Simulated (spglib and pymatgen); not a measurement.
Space group P6/mmm (No. 191); a = b = 5.8025 Å, c = 9.5868 Å, α = β = 90.00°, γ = 120.00°

```csv
atom,site,symmetry,x,y,z
Tb,1a,6/mmm,0.0000,0.0000,0.0000
Nb,6i,2mm,0.5000,0.5000,0.2499
Sn,2d,-6m2,0.3333,0.6667,0.5000
Sn,2c,-6m2,0.3333,0.6667,0.0000
Sn,2e,6mm,0.0000,0.0000,0.3291
```

Q: Decompose the zone-centre vibrations into irreducible representations and say which are IR or Raman active.

A: Point group 6/mmm, 13 atoms in the primitive cell, 39 modes. Γ = 2A1g + 3B1g + B2g + 3E1g + 3E2g + 5A2u + B1u + B2u + 6E1u + E2u. Acoustic: A2u + E1u. IR active: 4A2u + 5E1u. Raman active: 2A1g + 3E1g + 3E2g. Silent: 3B1g + B2g + B1u + B2u + E2u. (Labels as in phonopy's character tables, standard setting.)

Coordinates from mp-1104137 of the Materials Project (computed, not measured). Worked out with spglib and pymatgen to 0.01 Å.
